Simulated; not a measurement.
**Habitual settings against a tight run: MnHg (P1, 2 atoms in the cell)**

Self-consistent single point.

```xyz
2
Lattice="3.3312 0.0000 0.0000 0.0000 3.3312 0.0000 0.0000 0.0000 3.3312" Properties=species:S:1:pos:R:3 pbc="T T T"
Mn     1.6618     1.6851     1.6678
Hg     0.0037    -0.0195    -0.0022
```
Moments meant for the start (each program seeds them in its own way; μB, in the order of the atoms Mn Hg): 4.0 0.0.

Level of theory: LDA (PW92), default PAW files made with PBE (plane waves).

Base settings: basis.ecutwfc = 420 eV; kpoints.mp_grid.grid = 9 9 9; hamiltonian.xc = lda; hamiltonian.pseudopotentials = {kind: paw} (the program's default PAW files); magnetization.spin_polarized = true; scf.occupations.method = methfessel_paxton; scf.occupations.width = 0.1 eV.

Tight run (finer mesh or higher cutoff; not a proven limit): basis.ecutwfc: 420 eV → 590 eV; kpoints.mp_grid.grid: 9 9 9 → 13 13 13; scf.convergence.dr2_threshold: default (1e-07 eV) → 1e-09 eV. It gave Fermi level (on the code's own zero) 15.48 eV; pressure -10.03 GPa; largest force (vector length) 0.086 eV/Å; size of the cell's spin moment 3.90 μB.

Quick runs, as changes from the base:
- A: the base itself
- B: basis.ecutwfc: 420 eV → 250 eV; kpoints.mp_grid.grid: 9 9 9 → 3 3 3; scf.occupations.width: 0.1 eV → 0.272 eV
- C: basis.ecutwfc: 420 eV → 335 eV; kpoints.mp_grid.grid: 9 9 9 → 6 6 6; hamiltonian.xc: lda → pbesol; scf.occupations.method: methfessel_paxton → gaussian; scf.occupations.width: 0.1 eV → 0.2 eV; kpoints.mp_grid.shift: default → 0.5 0.5 0.5 [PBEsol]
- D: basis.ecutwfc: 420 eV → 295 eV; kpoints.mp_grid.grid: 9 9 9 → 4 4 4; scf.occupations.method: methfessel_paxton → fermi_dirac; scf.occupations.width: 0.1 eV → 0.136 eV; scf.convergence.dr2_threshold: default (1e-07 eV) → 0.001 eV

Energies are extrapolated to zero smearing width, which holds to low order in the width alone.

Dashes: energy of C, another energy zero.

† marks runs with another functional, U, potentials or spin treatment: their distance from the tight run is not a convergence error alone.

The count of work is k-points × plane waves × bands × iterations; it is no time. 

Pressures in the table are the program's without its Pulay estimate, at a fixed set of plane waves; the tight run's value above holds the estimate.

The starting cell comes from a database of computed structures (which also holds hypothetical and non-ambient phases and stackings), without a prior relaxation at this level. Its atoms were displaced at random from the sites of space group no. 221. With one magnetic atom in the cell only a parallel order is possible. In the base run, with a pressure of about -11 GPa the cell is away from its equilibrium volume at this level.

| run | energy less tight (meV/atom) | pressure less tight (GPa) | largest miss in a force vector (eV/Å) | size of the net moment less tight (μB/atom) | count of work / tight |
|---|---|---|---|---|---|
| A | 2.0 | -0.96 | 0.004 | -0.07 | 0.17 |
| B | 1505.8 | -86.04 | 0.076 | -0.23 | 0.0031 |
| C† | – | 1.71 | 0.013 | 0.01 | 0.028 |
| D | 187.0 | -17.14 | 0.013 | -0.09 | 0.0059 |

Among the runs at the tight run's level, the energy misses run from 2.0 to 1505.8 meV/atom.

Left out of this page: 2 runs of the series outside the window shown, repeating another row's setting, or not comparable.

Keys are those of the program.
